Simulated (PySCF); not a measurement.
Gas-phase reaction: GeSe + 2 O₂ = SeO₂ + GeO₂

Energies from PySCF, thermal terms from the rigid-rotor harmonic-oscillator model, ideal gas at 1 bar. † marks an energy on the PBE0/def2-TZVP geometry and frequencies; other levels use their own. MP2 and CCSD(T) freeze the core. Open shells (unrestricted): O₂ (multiplicity 3); the rest are closed-shell singlets. Ge, Se: all electrons, no relativistic terms. GeO₂: computed as isolated molecules; such fragments, hydroxides, amides, oligomers or adducts are transient or little studied in the gas. MP2 isn't extrapolated to the basis-set limit. CCSD(T) isn't extrapolated to the basis-set limit. Warning, large T1 diagnostic: GeO₂, SeO₂ (CCSD(T)/def2-SVP†).

```tsv
level	ΔH°(298 K), kJ
BLYP/def2-TZVP†	-293
CCSD(T)/def2-SVP†	-178
HF/def2-TZVP†	21
MP2/def2-TZVPP†	[?]
PBE/def2-SVP	[?]
PBE0/def2-SVP†	[?]
LDA/def2-TZVP†	-366
ωB97M-V/def2-TZVP†	[?]
ωB97X-V/def2-TZVP†	-247
```

Problem. Some entries are withheld; supply them.

Solution. 
- MP2/def2-TZVPP†, ΔH°(298 K), kJ: -417
- PBE/def2-SVP, ΔH°(298 K), kJ: -217
- PBE0/def2-SVP†, ΔH°(298 K), kJ: -135
- ωB97M-V/def2-TZVP†, ΔH°(298 K), kJ: -261
